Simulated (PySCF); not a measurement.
Gas-phase reaction: 2 CH3CCl3 = CH2Cl2 + 2 Cl2 + C3H4 (allene)

Method: PySCF energies plus ideal-gas RRHO corrections (1 bar). † marks an energy on the PBE0/def2-TZVP geometry and frequencies; other levels use their own. CCSD(T) freezes the core. 6-31G* has spherical d functions here. All species are closed-shell singlets. B3LYP is the form with VWN-RPA correlation. CCSD(T) isn't extrapolated to the basis-set limit; its ΔH°(298 K) is 431.0 kJ in def2-SVP and 388.6 kJ in def2-TZVPP. The harmonic model lacks anharmonicity and excited electronic states, which grow with temperature; levels with a mode under 35 cm⁻¹ are left out. Internal rotation in CH3CCl3 is treated as a harmonic vibration of one conformer, which makes the entropy rough.

ΔH° and ΔS° at 298 K: B3LYP/6-31G* 369 kJ, 320 J/K; BLYP/def2-TZVP† 267 kJ, 319 J/K; CCSD(T)/def2-TZVPP† 389 kJ, 319 J/K.

Q: With the heat capacities included, give log10 K (1 bar) at 500, 800, 1200, 1600, 1800 K from B3LYP/6-31G*, BLYP/def2-TZVP†, CCSD(T)/def2-TZVPP†.

A: 
```
T (K)  B3LYP/6-31G*  BLYP/def2-TZVP†  CCSD(T)/def2-TZVPP†
-----  ------------  ---------------  -------------------
500           -21.8            -11.2                -24.0
800            -7.6             -1.0                 -8.9
1200            0.2              4.6                 -0.7
1600            4.0              7.2                  3.3
1800            5.2              8.1                  4.6
```
